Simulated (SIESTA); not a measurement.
SIESTA 5.4.2, DFT, PBE, numerical atomic orbitals DZP, PseudoDojo PBE standard norm-conserving (rewritten from UPF to PSML): Cs2PtBr6, supercell, atoms displaced (from the phase in space group 225, mp-30062) (Br6Cs2Pt), 9 atoms. Basis and mesh were picked for this test and aren't claimed converged.

```json
{
  "cell": "7.65, 7.65, 7.65 Å; 60, 60, 60°",
  "distance_to_the_nearest_atom": "2.46 to 3.80 Å",
  "task": "scf",
  "k mesh": "4×4×4",
  "PAO.BasisSize": "DZP",
  "PAO.EnergyShift": "0.01 Ry",
  "MeshCutoff": "300 Ry",
  "ElectronicTemperature": "300 K",
  "MaxSCFIterations": "200",
  "SCF.DM.Tolerance": "0.0001",
  "Diag.ParallelOverK": "true",
  "SolutionMethod": "diagon (default)",
  "Diag.Algorithm": "Divide-and-Conquer (default)",
  "SCF.H.Tolerance": "0.001 eV (default)",
  "k-points": "44",
  "basis_orbitals": "115",
  "electrons": "78",
  "real_space_mesh": "72×72×72"
}
```

Settings of this run: SCF.Mixer.Method = linear, SCF.Mixer.Weight = 0.25, SCF.Mixer.History = 6, SCF.Mix = Hamiltonian, SCF.Mix.First = true; 2 ranks.

| iteration | FreeEng (eV) | dDmax | dHmax (eV) |
|---|---|---|---|
| 1 | -7364.232620 | 1.439567 | 38.721078 |
| 2 | -7394.880538 | 0.896088 | 8.041082 |
| 3 | -7397.275939 | 0.164155 | 3.340884 |
| 4 | -7397.490946 | 0.081448 | 0.482489 |
| 5 | -7397.525444 | 0.023213 | 0.458966 |
| 6 | -7397.534775 | 0.011451 | 0.213654 |
| 7 | -7397.538432 | 0.007197 | 0.142606 |
| 8 | -7397.540072 | 0.004197 | 0.096259 |
| 9 | -7397.540841 | 0.003160 | 0.064460 |
| 10 | -7397.541209 | 0.002149 | 0.043164 |
| 11 | -7397.541386 | 0.001536 | 0.028792 |
| 12 | -7397.541473 | 0.001082 | 0.019156 |
| 13 | -7397.541515 | 0.000770 | 0.012701 |
| 14 | -7397.541536 | 0.000548 | 0.008392 |
| 15 | -7397.541546 | 0.000392 | 0.005522 |
| 16 | -7397.541552 | 0.000280 | 0.003618 |
| 17 | -7397.541554 | 0.000201 | 0.002358 |
| 18 | -7397.541555 | 0.000144 | 0.001528 |
| 19 | -7397.541556 | 0.000104 | 0.001061 |
| 20 | -7397.541556 | 0.000075 | 0.000757 |

It converged after 20 SCF iterations.

Question: The cycle is slow. Which setting should be changed?

Answer: One answer among several that fit: SCF.Mixer.Method = Pulay (11 SCF iterations), all else kept. The first change moves the result by: energy under 0.001 meV/atom, forces (largest component) 0.14 meV/Å, pressure under 0.001 GPa. Counts are of single runs.
